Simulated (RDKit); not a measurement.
Input for RDKit: UFF on CH2BNO2 (SMILES O=C=NBO), a point of a torsion scan.

```python
from rdkit import Chem
from rdkit.Chem import AllChem, rdDetermineBonds

blocks = [
'''7

O     2.83654218    0.19496947   -0.73850081
C     1.77211835   -0.05411650   -0.36231160
N     0.70588933   -0.40078355    0.03037998
B    -0.66605463   -0.36446840    0.40362766
O    -1.47245183    0.63967951    0.05342499
H    -1.12985703   -1.37359710    0.77896960
H    -1.31250641    1.54802877    0.29275222
''',
]
mol = None
for b in blocks:
    f = Chem.MolFromXYZBlock(b)
    rdDetermineBonds.DetermineBonds(f, charge=0)
    mol = f if mol is None else Chem.CombineMols(mol, f)
Chem.SanitizeMol(mol)
print(Chem.MolToSmiles(Chem.RemoveHs(mol)))
ff = AllChem.UFFGetMoleculeForceField(mol, vdwThresh=100.0, ignoreInterfragInteractions=False)
e = ff.CalcEnergy()
print(f'UFF energy {e:.6f} kcal/mol')
```

The log:

```
O=C=NBO
UFF energy 67.554878 kcal/mol
```

The run finished.

Cost: about 0.020 core-seconds (a rough figure).
